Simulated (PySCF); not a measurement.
Gas-phase reaction: C3H6 (cyclic) + 3 C2H2 (acetylene) = 3 C3H4 (propyne)

Method: PySCF energies plus ideal-gas RRHO corrections (1 bar). 'Table' is the NASA 1993 thermochemical table (part measured, part estimated). † marks an energy on the PBE0/def2-TZVP geometry and frequencies. CCSD(T) freezes the core. All species are closed-shell singlets. CCSD(T) isn't extrapolated to the basis-set limit.

Levels: a) CCSD(T)/def2-TZVPP†; b) PBE/def2-TZVP†; c) LDA/def2-TZVP†.

Q: Order the levels by the distance of their ΔH°(298 K) from the table for this reaction, closest first.

A: a (+3 kJ), b (-19 kJ), c (-50 kJ)

The table gives -184 kJ. The order holds for this reaction alone, and for the 1993 entries, some of which have been revised since.
